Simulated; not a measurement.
**Sc2NO2 MXene monolayer in a perpendicular field**

What dipole does a perpendicular field induce in the Sc2NO2 MXene monolayer? A positive field points along +c.

Calculated with an electronic-structure code; plane-wave DFT, PBE-D3(BJ), built-in PAW.

This is a report of a sequence of runs, with most program output left out.

## 1. Set-up

The cell holds 5 atoms: 2 O, 2 Sc and 1 N. Cell: a = 3.155 Å, b = 3.155 Å, c = 40.822 Å, α = 90.0°, β = 90.0°, γ = 120.0°. Vacuum lies along c.

## 2. Relaxation

The starting cell is a guess, so the in-plane lattice and the atoms are relaxed first, with the slab cut off from its images along the normal.

Input file input.yaml:

```yaml
crystal:
  lattice:
    - [3.15458, 0.0, 0.0]
    - [-1.57729, 2.7319464183, 0.0]
    - [0.0, 0.0, 40.8216887729]
  atoms:
    - { symbol: O, position: [0.3333333333, 0.6666666667, 0.4397172322] }
    - { symbol: Sc, position: [0.6666666667, 0.3333333333, 0.4695085319], spin: 1.0 }
    - { symbol: "N", position: [0.0, 0.0, 0.5] }
    - { symbol: Sc, position: [0.3333333333, 0.6666666667, 0.5304914681], spin: 1.0 }
    - { symbol: O, position: [0.6666666667, 0.3333333333, 0.5602827678] }
  periodic: [true, true, false]
magnetization:
  spin_polarized: true
kpoints:
  mp_grid: { grid: [12, 12, 1] }
hamiltonian:
  xc: pbe
  dispersion: d3bj
scf:
  occupations: { method: fermi_dirac, width: 0.05 }
  convergence: { dr2_threshold: 1.0e-09 }
relax:
  f_tol: 0.004
  max_steps: 90
  cell: {}
output:
  write_potential: true
  write_density: true
  volumetric_format: npy
```

Run with:

```
> dft run input.yaml --threads 4 --pin off --max-ram 6144MiB --backend cpu --events-out ev --progress --plain --runs-dir out
```

Run time: 64 s. Hardware: 4 threads of Intel Xeon Platinum 8488C (Sapphire Rapids), shared host; peak memory 1 GiB.

The steps of the relaxation:

```
step  energy less that of the first step (eV)  largest force component (eV/Å)  volume (Å³)
   1                                   0.0000                          4.6025       351.81
   2                                  -1.4562                          1.2671       365.09
   3                                  -1.5653                          0.2329       365.60
   4                                  -1.5725                          0.0341       366.69
   5                                  -1.5724                          0.0083       367.82
   6                                  -1.5725                          0.0000       367.60
  7*                                  -1.5847                          0.0012       367.60
   8                                  -1.5844                          0.0024       368.28
  9*                                  -1.5848                          0.0023       368.28
```

Relaxation steps marked * repeat the geometry before them on a plane-wave basis chosen anew for their cell, so energy and pressure can jump there.

Forces are held to the 12 operations that the run works with; a distortion that breaks them can't arise in this run.

```
cell as run  before  after  change
      a (Å)   3.155  3.228  +2.3 %
      b (Å)   3.155  3.228  +2.3 %
```

The atoms that moved most (Å, along periodic axes as changes of fractional coordinates times the final cell, across vacuum about the mean position):

| atom | dx | dy | dz | length |
| --- | --- | --- | --- | --- |
| O5 | 0.000 | 0.000 | -0.258 | 0.258 |
| O1 | 0.000 | 0.000 | 0.258 | 0.258 |
| Sc2 | 0.000 | 0.000 | -0.166 | 0.166 |
| Sc4 | 0.000 | 0.000 | 0.166 | 0.166 |

Final coordinates:

```xyz
5
Lattice="3.2276 0.0000 0.0000 -1.6138 2.7952 0.0000 0.0000 0.0000 40.8217" Properties=species:S:1:pos:R:3
O     0.0000    1.8635   18.2081
Sc    1.6138    0.9317   19.0001
N     0.0000    0.0000   20.4108
Sc    0.0000    1.8635   21.8216
O     1.6138    0.9317   22.6136
```

This step gave:

- energy at zero smearing: -5798.2444 eV

The lattice constant a goes from 3.155 to 3.228 Å.

## 3. Single point, field 0, start network

A sawtooth potential applies the field, turning back in the middle of the vacuum. With the dipole correction the typed value is the field outside the slab. The induced dipole is small, so the SCF threshold is tight.

The cell differs from the one that the last finished run ended in (c 40.822 → 22.406 Å).

Input file input.yaml:

```yaml
crystal:
  lattice:
    - [3.2275994101, 0.0, 0.0]
    - [-1.613799705, 2.7951830824, 0.0]
    - [0.0, 0.0, 22.405537135]
  atoms:
    - { symbol: O, position: [0.3333333333, 0.6666666667, 0.40168642] }
    - { symbol: Sc, position: [0.6666666667, 0.3333333333, 0.4370346768] }
    - { symbol: "N", position: [0.0, 0.0, 0.5] }
    - { symbol: Sc, position: [0.3333333333, 0.6666666667, 0.5629653232] }
    - { symbol: O, position: [0.6666666667, 0.3333333333, 0.59831358] }
kpoints:
  mp_grid: { grid: [18, 18, 1] }
  band_path:
    path: [[0, 0, 0], [0.5, 0, 0], [0.33333333, 0.33333333, 0], [0, 0, 0]]
    npoints: 16
hamiltonian:
  xc: pbe
  dispersion: d3bj
scf:
  occupations: { method: fermi_dirac, width: 0.05 }
  convergence: { dr2_threshold: 1.0e-10 }
efield:
  axis: 3
  dipole_correction: true
  ramp_position: 0.97
  ramp_width: 0.06
  amplitude: 0
output:
  dos: { projected: true, e_range: [-6, 5] }
  bader: true
  write_potential: true
  write_density: true
  volumetric_format: npy
  elf: true
```

Run time: 14 s. Hardware: 4 threads; peak memory 0.62 GiB; 53 s of CPU time.

Numbers from this step:

```yaml
energy_at_zero_smearing: -5798.2449 eV
work_function_upper_face: 7.319 eV
dipole_along_the_normal: -2.58e-8 e·Å
```

Running mean over a fixed 2.5 Å (it still follows the layers) of the planar mean; the ramp of the sawtooth is left out. Table of electron's electrostatic potential energy less the Fermi level by z:

| z (Å) | electron's electrostatic potential energy less the Fermi level (eV) |
| --- | --- |
| 3 | 7.32 |
| 4 | 7.32 |
| 5 | 7.32 |
| 6 | 7.31 |
| 7 | 7.10 |
| 8 | 3.17 |
| 9 | -3.76 |
| 10 | -6.87 |
| 11 | -4.95 |
| 12 | -6.52 |
| 13 | -5.35 |
| 14 | 0.226 |
| 15 | 6.30 |
| 16 | 7.29 |
| 17 | 7.32 |
| 18 | 7.32 |
| 19 | 7.32 |

The density of states has structure finer than the step of the table below, so its rows give means over 0.25 eV, whole bins alone (the curve runs from -6 to 1.99 eV). Peaks (eV: height): -2.580: 21.4, -2.330: 13.6, -1.860: 15.4, -1.700: 13.7, -1.590: 12.7, -0.600: 29.6, -0.540: 12.6.

Density of states against energy, zero at the Fermi level; means over each step:

energy (eV), density of states (states/eV a cell) and a bar:
```
    -4.00        0.0 
    -3.75        0.0 
    -3.50        1.1 ###
    -3.25        2.9 #########
    -3.00        3.4 ##########
    -2.75        3.2 #########
    -2.50        9.2 ###########################
    -2.25        7.3 #####################
    -2.00        7.5 ######################
    -1.75        9.4 ############################
    -1.50        4.2 ############
    -1.25        0.5 ##
    -1.00        1.5 ####
    -0.75        4.9 ##############
    -0.50       10.3 ##############################
    -0.25        2.9 #########
     0.00        2.4 #######
     0.25        2.0 ######
     0.50        0.5 ##
     0.75        0.0
```

Projected DOS per atom over height of the atomic layer and energy from the Fermi level. Layers: O Sc N Sc O from below.

Ten even steps from '0' (0.00 states/eV) to '9' (3.33 states/eV), each cell a mean:
```
00000
00000
00000
00000
00200
10401
30903
41614
00100
30003
92229
62326
72327
10201
11211
00000
00000
00000
00000
00000
00000
00000
```
Columns: height of the atomic layer (Å) from 9 to 13.4 (not evenly spaced); rows upwards: energy from the Fermi level (eV) from -5.96 to 1.96.

Electronic bands along the path, in eV, zero at the Fermi level:

```
  point  band 17  band 18  band 19  band 20  band 21  band 22  band 23  band 24
      Γ    -1.91    -0.05     0.60     0.60     4.61     4.61     4.78     5.41
halfway    -1.72    -0.81    -0.10     0.11     4.23     5.16     5.34     5.69
      M    -1.33    -0.90    -0.46    -0.46     4.22     5.49     5.71     5.71
halfway    -1.62    -0.97    -0.60    -0.47     4.48     5.34     5.37     5.53
      K    -1.58    -1.38    -0.56    -0.56     4.56     5.19     5.19     5.47
halfway    -1.84    -0.73    -0.38     0.03     4.31     5.17     5.53     5.72
      Γ    -1.91    -0.05     0.60     0.60     4.61     4.61     4.78     5.41
```

ELF in the ca plane at fractional y = 0.333, with atoms of Sc and O within 0.2 Å of it. It is the smooth field of the valence electrons, not physical close to the nuclei.

Ten even steps from '0' (0.00) to '9' (0.81), each cell a mean:
```
00000000000000011114552243113799742000000000
00000000000000000058686111138989963100000000
00000000000000000177267100159859973100000000
00000000000000000048785111137999963100000000
00000000000000012223441253113688641000000000
00000000000000135663113685111122210000000000
00000000000000136886214886223100000000000000
00000000000000125652112675111123210000000000
```
Columns run along c (16.0 Å, from fractional 0.11 to 0.83 of the cell), rows up along a (3.2 Å). Atoms in or near the plane, at fractional coordinates: Sc at (0.44, 0.67), O at (0.60, 0.67).

Valence density in the ca plane at fractional y = 0.333, with atoms of Sc and O within 0.2 Å of it. It is the smooth field of the valence electrons, not physical close to the nuclei.

Ten steps, logarithmic in the rise over the least value, from '0' (0.0 e/Å³) to '9' (7.2 e/Å³), each cell a mean:
```
00000000000000001235653222223554310000000000
00000000000000000258986311135787420000000000
00000000000000000269997311136898520000000000
00000000000000000258986221135787420000000000
00000000000000001235653222223454210000000000
00000000000000002333322333333322100000000000
00000000000000012343223344344321000000000000
00000000000000001333322333333322100000000000
```
Columns run along c (16.0 Å, from fractional 0.11 to 0.83 of the cell), rows up along a (3.2 Å). Atoms in or near the plane, at fractional coordinates: Sc at (0.44, 0.67), O at (0.60, 0.67).

Electrostatic potential energy in the ca plane at fractional y = 0.333, with atoms of Sc and O within 0.2 Å of it. With pseudopotentials it is smooth inside the atoms' cores, unlike the true potential.

Ten even steps from '0' (-41 eV) to '9' (5 eV), each cell a mean:
```
99999999999999999875346899888778999999999999
99999999999999999740004789997203899999999999
99999999999999998730002689996000799999999999
99999999999999999851014789987314999999999999
99999999999999999875457899888778999999999999
99999999999999999988888888876789999999999999
99999999999999999998889888766689999999999999
99999999999999999988788888876789999999999999
```
Columns run along c (16.0 Å, from fractional 0.11 to 0.83 of the cell; values clipped at the 3rd and 97th percentile), rows up along a (3.2 Å). Atoms in or near the plane, at fractional coordinates: Sc at (0.44, 0.67), O at (0.60, 0.67).

The work function of the upper face is 7.32 eV.

## 4. Atoms held, field 0.05 V/Å

Changes to input.yaml since step 3:

```diff
@@ -27,6 +27,4 @@
   ramp_width: 0.06
-  amplitude: 0
+  amplitude: 0.05
 output:
-  dos: { projected: true, e_range: [-6, 5] }
-  bader: true
   write_potential: true
@@ -34,2 +32 @@
   volumetric_format: npy
-  elf: true
```

Wall time 6.2 s (4 threads); peak memory 0.62 GiB; 24 s of CPU time.

The dipole is 0.0137 e·Å.

## 5. Single point, field -0.05 V/Å

Changes to input.yaml since step 4:

```diff
@@ -27,3 +27,3 @@
   ramp_width: 0.06
-  amplitude: 0.05
+  amplitude: -0.05
 output:
```

Elapsed: 6.2 s, on 4 threads; peak memory 0.62 GiB; 24 s of CPU time.

The dipole is -0.0137 e·Å.

## 6. Single point, field 0.1 V/Å

Changes to input.yaml since step 5:

```diff
@@ -25,5 +25,5 @@
   dipole_correction: true
-  ramp_position: 0.97
-  ramp_width: 0.06
-  amplitude: -0.05
+  ramp_position: 0.9379
+  ramp_width: 0.1243
+  amplitude: 0.1
 output:
```

Wall time 6.4 s (4 threads); peak memory 0.62 GiB.

The dipole is 0.0273 e·Å.

## 7. Atoms held, field 0.2 V/Å

Changes to input.yaml since step 6:

```diff
@@ -27,3 +27,3 @@
   ramp_width: 0.1243
-  amplitude: 0.1
+  amplitude: 0.2
 output:
```

Wall time 6.7 s (4 threads); peak memory 0.61 GiB; 25 s of CPU time.

The dipole is 0.0546 e·Å.

## 8. Single point, field 0.3 V/Å

Changes to input.yaml since step 7:

```diff
@@ -25,6 +25,8 @@
   dipole_correction: true
-  ramp_position: 0.9379
-  ramp_width: 0.1243
-  amplitude: 0.2
+  ramp_position: 0.9347
+  ramp_width: 0.1307
+  amplitude: 0.3
 output:
+  dos: { projected: true, e_range: [-6, 5] }
+  bader: true
   write_potential: true
@@ -32 +34,2 @@
   volumetric_format: npy
+  elf: true
```

Elapsed: 15 s, on 4 threads; peak memory 0.64 GiB.

The dipole is 0.0819 e·Å.

## 9. Response, atoms held

This step: plane-wave DFT, PBE-D3(BJ), built-in PAW; response to a field along the normal, atoms held.

The dipoles give the slope, and the difference of two potentials shows where the field is screened.

Numbers from this step:

* equivalent conductor thickness p/(ε₀AE): 5.475 Å
* distance between the outer atoms: 4.406 Å

The dipole of the cell by applied field:

```csv
applied field (V/Å),dipole of the cell (e·Å)
-0.050,-0.0137
0.000,0
0.050,0.0137
0.100,0.0273
0.200,0.0546
0.300,0.0819
```

Local field over the applied field, running mean. From the potentials at -0.05 and 0.05 V/Å; running mean over 2.5 Å. Local field over applied field against z:

z (Å), local field over applied field and a bar:
```
     4.03      1.000 ##############################
     4.48      1.000 ##############################
     4.78      1.000 ##############################
     5.23      0.999 ##############################
     5.53      0.997 ##############################
     5.97      0.991 ##############################
     6.42      0.974 #############################
     6.72      0.949 ############################
     7.17      0.877 ##########################
     7.47      0.800 ########################
     7.92      0.660 ###################
     8.36      0.501 ##############
     8.66      0.395 ##########
     9.11      0.257 ######
     9.41      0.184 ####
     9.86      0.111 #
    10.31      0.076 
    10.61      0.070 
    11.05      0.077 
    11.35      0.077 
    11.80      0.070 
    12.10      0.076 
    12.55      0.111 #
    13.00      0.184 ####
    13.29      0.257 ######
    13.74      0.395 ##########
    14.04      0.501 ##############
    14.49      0.660 ###################
    14.94      0.800 ########################
    15.24      0.877 ##########################
    15.68      0.949 ############################
    15.98      0.974 #############################
    16.43      0.991 ##############################
    16.88      0.997 ##############################
    17.18      0.999 ##############################
    17.63      1.000 ##############################
    17.92      1.000 ##############################
    18.37      1.000 ##############################
```

Electrons, planar mean, per unit field. Table of induced electron density by z:

```
z (Å)  induced electron density (e/Å³ per V/Å)
 4.03                                   1.8e-7
 4.48                                   5.8e-7
 4.78                                   1.3e-6
 5.23                                   4.6e-6
 5.53                                   1.0e-5
 5.97                                   3.4e-5
 6.42                                   1.1e-4
 6.72                                   2.2e-4
 7.17                                   6.2e-4
 7.47                                  0.00116
 7.92                                  0.00260
 8.36                                  0.00385
 8.66                                  0.00271
 9.11                                  0.00161
 9.41                                  0.00137
 9.86                                  -6.2e-4
10.31                                  -2.2e-4
10.61                                   5.2e-4
11.05                                   3.7e-4
11.35                                  -3.7e-4
11.80                                  -5.2e-4
12.10                                   2.2e-4
12.55                                   6.2e-4
13.00                                 -0.00137
13.29                                 -0.00161
13.74                                 -0.00271
14.04                                 -0.00385
14.49                                 -0.00260
14.94                                 -0.00116
15.24                                  -6.2e-4
15.68                                  -2.2e-4
15.98                                  -1.1e-4
16.43                                  -3.4e-5
16.88                                  -1.0e-5
17.18                                  -4.6e-6
17.63                                  -1.3e-6
17.92                                  -5.8e-7
18.37                                  -1.8e-7
```

By hand: between -0.05 and 0.05 V/Å the dipole changes by 0.02730 e·Å, a slope of 0.2730 e·Å²/V. A perfect conductor of thickness t has p = ε₀AEt, so t = 180.95 × 0.2730 / 9.022 = 5.48 Å (e/ε₀ = 180.95 V·Å, A in Å²).

The induced dipole is that of a conductor 5.48 Å thick.

## 10. Relaxing in the field, field 0.1 V/Å

This step: plane-wave DFT, PBE-D3(BJ), built-in PAW.

Now the atoms may follow the field. A weak field makes forces of meV/Å to tens of meV/Å, so the force tolerance is set well below the usual one.

input.yaml, the sections that differ from step 8:

```yaml
kpoints:
  mp_grid: { grid: [12, 12, 1] }
efield:
  axis: 3
  dipole_correction: true
  ramp_position: 0.9379
  ramp_width: 0.1243
  amplitude: 0.1
relax:
  f_tol: 0.001
  max_steps: 60
output:
  write_potential: true
  write_density: true
  volumetric_format: npy
# crystal, hamiltonian, scf: as in step 8
```

The job ended after 6.4 s (4 threads; peak memory 0.52 GiB; 24 s of CPU time).

Hardly anything moved in the relaxation; the energy changed by under 0.2 meV an atom.

Numbers from this step:

| Item | Value |
| --- | --- |
| energy at zero smearing | -5798.2468 eV |
| dipole along the normal | 0.02938 e·Å |

The relaxation took 4 steps and lowered the energy by 1.0e-4 eV; the largest force on the free atoms ends at 4.0e-4 eV/Å.

The dipole is 0.0294 e·Å.

## 11. Relaxing in the field, field -0.1 V/Å

The opposite sign, again from the field-free geometry; the difference of the two cancels what relaxes without a field.

Changes to input.yaml since step 10:

```diff
@@ -24,3 +24,3 @@
   ramp_width: 0.1243
-  amplitude: 0.1
+  amplitude: -0.1
 relax:
```

Elapsed: 6.8 s, on 4 threads; peak memory 0.56 GiB; 25 s of CPU time.

(Part 1 of 2 ends here.)

[Logs are printed without paths, hosts, clocks, repeated set-up lines and the standing remarks that a program may print on its own settings, such as how far it seeks lower states.]

[Hosts, paths, dates, database ids (printed as entryN), source tags and the programs' standing remarks are cut or masked in the printed files.]

[Maps of the electrostatic potential energy from the program leave out the sawtooth potential of an applied field or a dipole correction, so their vacuum need not be flat; planar profiles and work functions include it.]

[The density of states shown here was stored with 400 of the rows of the run's finer table, so its peaks can read low, often by over a quarter, or be missed, and its means over a window can be off by a tenth or more.]
